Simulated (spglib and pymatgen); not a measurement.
Nd₂CdCu₂: orthorhombic, a = 4.2568 Å, b = 14.4736 Å, c = 3.7256 Å, α = 90.00°, β = 90.00°, γ = 90.00°.

### Question
Give the spacings of the planes (3 -1 -2) and (-1 1 1) and the angle between them.

### Answer
d(3 -1 -2) = 1.125 Å, d(-1 1 1) = 2.752 Å, angle between normals 166.9°; both lie in the zone [1 -1 2].

### Question
Compute d for (-2 3 1) and (232) and their interplanar angle.

### Answer
d(-2 3 1) = 1.726 Å, d(232) = 1.346 Å, angle between normals 94.5°; both lie in the zone [1 2 -4].

### Question
Give the spacings of the planes (2 1 -1) and (3 0 -2) and the angle between them.

### Answer
d(2 1 -1) = 1.833 Å, d(3 0 -2) = 1.129 Å, angle between normals 10.5°; both lie in the zone [-2 1 -3].

The structure is the DFT-relaxed one (GGA, GGA+U or r2SCAN) of Materials Project entry mp-1069287. By spglib and pymatgen, symprec 0.01 Å.
